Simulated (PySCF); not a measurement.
Gas-phase reaction: 2 NH + SiH4 → HSiNH2 + NH3

Computed with PySCF (xtb for GFN2) and rigid-rotor harmonic-oscillator thermochemistry at 1 bar. † marks an energy on the PBE0/def2-TZVP geometry and frequencies; other levels use their own. CCSD(T) freezes the core. 6-31G* has spherical d functions here. Open shells (unrestricted): NH (multiplicity 3); the rest are closed-shell singlets. GFN2 has no spin-polarisation term. B3LYP is the form with VWN-RPA correlation. HSiNH2: computed as isolated molecules; such fragments, hydroxides, amides, oligomers or adducts are transient or little studied in the gas. CCSD(T) isn't extrapolated to the basis-set limit.

```csv
level,"ΔH°(298 K), kJ"
B3LYP/6-31G*,…
CCSD(T)/def2-SVP†,-597
CCSD(T)/def2-TZVPP†,-644
GFN2-xTB,-977
PBE0/def2-TZVP,…
LDA/def2-TZVP†,…
```

Problem. Some entries are withheld; supply them.

Solution. 
- B3LYP/6-31G*, ΔH°(298 K), kJ: -618
- PBE0/def2-TZVP, ΔH°(298 K), kJ: -657
- LDA/def2-TZVP†, ΔH°(298 K), kJ: -849
